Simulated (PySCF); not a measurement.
PySCF input (M06-2X/def2-TZVPD):

```python
from pyscf import gto, scf, dft

mol = gto.M(
    atom='''
    Ge   -0.08275598    0.53781547    0.33165785
    Cl    1.82797786   -0.31650379   -0.26015654
    Cl   -1.66244819   -0.72097814   -0.47520065
    H    -0.16581297    0.42709784    1.88802085
    ''',
    basis='def2-tzvpd',
    charge=1,
    spin=0,
    verbose=4,
)

mf = dft.RKS(mol, xc='m062x').density_fit(auxbasis='def2-universal-jkfit')
mf.grids.level = 4
mf.conv_tol = 1e-9
mf.max_cycle = 100
mf.max_memory = 1500
mf.kernel()
if not mf.converged:
    mf = mf.newton()
    mf.kernel(mf.make_rdm1())
mf.analyze()
```

Output:

```
PySCF version 2.14.0

[INPUT] verbose = 4
[INPUT] num. atoms = 4
[INPUT] num. electrons = 66
[INPUT] charge = 1
[INPUT] spin (= nelec alpha-beta = 2S) = 0
[INPUT] symmetry False subgroup None
[INPUT] Mole.unit = angstrom
[INPUT] Symbol           X                Y                Z      unit          X                Y                Z       unit  Magmom
[INPUT]  1 Ge    -0.082755980000   0.537815470000   0.331657850000 AA   -0.156386137370   1.016323943854   0.626742503562 Bohr   0.0
[INPUT]  2 Cl     1.827977860000  -0.316503790000  -0.260156540000 AA    3.454377517169  -0.598105480487  -0.491624610114 Bohr   0.0
[INPUT]  3 Cl    -1.662448190000  -0.720978140000  -0.475200650000 AA   -3.141571775379  -1.362451226398  -0.897999082715 Bohr   0.0
[INPUT]  4 H     -0.165812970000   0.427097840000   1.888020850000 AA   -0.313341101201   0.807097945993   3.567842323969 Bohr   0.0

nuclear repulsion = 324.929568550233
number of shells = 55
number of NR pGTOs = 261
number of NR cGTOs = 155
basis = def2-tzvpd
ecp = {}

******** <class 'pyscf.df.df_jk.DFRKS'> ********
method = DFRKS
initial guess = minao
damping factor = 0
level_shift factor = 0
DIIS = <class 'pyscf.scf.diis.CDIIS'>
diis_start_cycle = 1
diis_space = 8
diis_damp = 0
SCF conv_tol = 1e-09
SCF conv_tol_grad = None
SCF max_cycles = 100
direct_scf = False
XC library pyscf.dft.libxc version 7.1.2
    S. Lehtola, C. Steigemann, M. J. T. Oliveira, and M. A. L. Marques,  SoftwareX 7, 1–5 (2018)
XC functionals = m062x
    Y. Zhao and D. G. Truhlar,  Theor. Chem. Acc. 120, 215 (2008)
    Y. Zhao and D. G. Truhlar,  Theor. Chem. Acc. 120, 215 (2008)
radial grids:
    Treutler-Ahlrichs [JCP 102, 346 (1995); DOI:10.1063/1.469408] (M4) radial grids

becke partition: Becke, JCP 88, 2547 (1988); DOI:10.1063/1.454033
pruning grids: <function nwchem_prune>
grids dens level: 4
symmetrized grids: False
atomic radii adjust function: <function treutler_atomic_radii_adjust>
small_rho_cutoff = 0
Set gradient conv threshold to 3.16228e-05
Initial guess from minao.
tot grids = 103280
******** <class 'pyscf.df.df.DF'> ********
auxbasis = def2-universal-jkfit
init E= -2997.49531841229
  HOMO = -0.378613383904111  LUMO = -0.180000883160542  gap/eV = 5.40452
cycle= 1 E= -2997.56763433353  delta_E= -0.0723  |g|= 0.715  |ddm|=  1.7
  HOMO = -0.573775978844519  LUMO = -0.49309207124821  gap/eV = 2.19552
cycle= 2 E= -2997.40722144666  delta_E= 0.16  |g|= 1.13  |ddm|= 1.64
  HOMO = -0.619584088922203  LUMO = -0.417845402402989  gap/eV = 5.48959
[...]
cycle= 11 E= -2997.71276386296  delta_E= -9.23e-10  |g|= 9.18e-06  |ddm|= 9.06e-05
  HOMO = -0.604157460319261  LUMO = -0.387455001168806  gap/eV = 5.89677
Extra cycle  E= -2997.71276386305  delta_E= -8.46e-11  |g|= 6.05e-06  |ddm|= 2.43e-05
converged SCF energy = -2997.71276386305
**** SCF Summaries ****
Total Energy =                       -2997.712763863047257
Nuclear Repulsion Energy =             324.929568550232887
One-electron Energy =                -4797.408813219718468
Two-electron Energy =                 1474.766480806438267
Two-electron Coulomb Energy =         1610.440648131286252
DFT Exchange-Correlation Energy =     -135.674167324847929
HOMO-LUMO gap [eV] =                     5.896774267426289
**** MO energy ****
MO #1   energy= -401.375284333246  occ= 2
MO #2   energy= -102.883717855068  occ= 2
MO #3   energy= -102.883713203728  occ= 2
MO #4   energy= -50.8808017193019  occ= 2
MO #5   energy= -45.4065344063433  occ= 2
MO #6   energy= -45.4040741302706  occ= 2
MO #7   energy= -45.4033779116779  occ= 2
MO #8   energy= -10.0443027192974  occ= 2
MO #9   energy= -10.044297065137   occ= 2
MO #10  energy= -7.76554762858757  occ= 2
MO #11  energy= -7.76554451804317  occ= 2
MO #12  energy= -7.76150195129652  occ= 2
MO #13  energy= -7.76149663836284  occ= 2
MO #14  energy= -7.76050913067068  occ= 2
MO #15  energy= -7.76050526219503  occ= 2
MO #16  energy= -6.84555578641401  occ= 2
MO #17  energy= -5.01336706171419  occ= 2
MO #18  energy= -5.00626878416623  occ= 2
MO #19  energy= -5.00408908316531  occ= 2
MO #20  energy= -1.74936023111395  occ= 2
MO #21  energy= -1.74861024035784  occ= 2
MO #22  energy= -1.74595741835506  occ= 2
MO #23  energy= -1.73999376402536  occ= 2
MO #24  energy= -1.73971264819126  occ= 2
MO #25  energy= -1.15558728771988  occ= 2
MO #26  energy= -1.13332667516233  occ= 2
MO #27  energy= -0.84512608151185  occ= 2
MO #28  energy= -0.687223547339555 occ= 2
MO #29  energy= -0.679139352161501 occ= 2
MO #30  energy= -0.639107783069285 occ= 2
MO #31  energy= -0.612221123119351 occ= 2
MO #32  energy= -0.609894076469862 occ= 2
MO #33  energy= -0.604157460319261 occ= 2
MO #34  energy= -0.387455001168806 occ= 0
MO #35  energy= -0.206262508317111 occ= 0
MO #36  energy= -0.197827300345254 occ= 0
MO #37  energy= -0.157030707951911 occ= 0
MO #38  energy= -0.118080764528821 occ= 0
MO #39  energy= -0.0955438730033646 occ= 0
MO #40  energy= -0.0890419919377539 occ= 0
MO #41  energy= -0.0807270081954958 occ= 0
MO #42  energy= -0.0802399070323619 occ= 0
MO #43  energy= -0.0683364102926401 occ= 0
MO #44  energy= -0.0669164010010796 occ= 0
MO #45  energy= -0.0470294867180951 occ= 0
MO #46  energy= -0.0408285058040719 occ= 0
MO #47  energy= -0.031864482072216 occ= 0
MO #48  energy= -0.0147752236096411 occ= 0
MO #49  energy= -0.00161054305744801 occ= 0
MO #50  energy= 0.00337095227726933 occ= 0
MO #51  energy= 0.00960158472745398 occ= 0
MO #52  energy= 0.0177860115309084 occ= 0
MO #53  energy= 0.0397356096728994 occ= 0
MO #54  energy= 0.0556792402819676 occ= 0
MO #55  energy= 0.0773989669696616 occ= 0
MO #56  energy= 0.0848526040814091 occ= 0
MO #57  energy= 0.0898376189414013 occ= 0
MO #58  energy= 0.0957667279610364 occ= 0
MO #59  energy= 0.0975535203606341 occ= 0
MO #60  energy= 0.103122250770508  occ= 0
MO #61  energy= 0.122046797721184  occ= 0
MO #62  energy= 0.140740626876143  occ= 0
MO #63  energy= 0.156852471168196  occ= 0
MO #64  energy= 0.158064087907229  occ= 0
MO #65  energy= 0.178464073603812  occ= 0
MO #66  energy= 0.203595347286074  occ= 0
MO #67  energy= 0.221665233227412  occ= 0
MO #68  energy= 0.243382913472518  occ= 0
MO #69  energy= 0.256188158488618  occ= 0
MO #70  energy= 0.268083327208364  occ= 0
MO #71  energy= 0.305524561387138  occ= 0
MO #72  energy= 0.312786398768109  occ= 0
MO #73  energy= 0.321984590195421  occ= 0
MO #74  energy= 0.381996076047188  occ= 0
MO #75  energy= 0.402112111378962  occ= 0
MO #76  energy= 0.414280784829833  occ= 0
MO #77  energy= 0.422151836225017  occ= 0
MO #78  energy= 0.446004539336913  occ= 0
MO #79  energy= 0.451232516060099  occ= 0
MO #80  energy= 0.452115420769921  occ= 0
MO #81  energy= 0.458327754392113  occ= 0
MO #82  energy= 0.460157286703769  occ= 0
MO #83  energy= 0.469655847332265  occ= 0
MO #84  energy= 0.483975426638089  occ= 0
MO #85  energy= 0.487361306840183  occ= 0
MO #86  energy= 0.494540452682692  occ= 0
MO #87  energy= 0.496525753983366  occ= 0
MO #88  energy= 0.568327929621894  occ= 0
MO #89  energy= 0.594450314364607  occ= 0
MO #90  energy= 0.624284973575442  occ= 0
MO #91  energy= 0.78586947211116   occ= 0
MO #92  energy= 0.796773131676124  occ= 0
MO #93  energy= 0.811920597345845  occ= 0
MO #94  energy= 0.814107129376741  occ= 0
MO #95  energy= 0.879356156607859  occ= 0
MO #96  energy= 0.897770229893556  occ= 0
MO #97  energy= 0.908069232104625  occ= 0
MO #98  energy= 0.924322440338167  occ= 0
MO #99  energy= 0.972765436173166  occ= 0
MO #100 energy= 1.01579692990659   occ= 0
MO #101 energy= 1.01796561354946   occ= 0
MO #102 energy= 1.04818822069638   occ= 0
MO #103 energy= 1.15376768671463   occ= 0
MO #104 energy= 1.24828931302279   occ= 0
MO #105 energy= 1.60304591560576   occ= 0
MO #106 energy= 1.61680663809809   occ= 0
MO #107 energy= 1.74183996738804   occ= 0
[...]
```

This state (charge 1, singlet) is run at the relaxed geometry of the species with charge 0 and multiplicity 2.
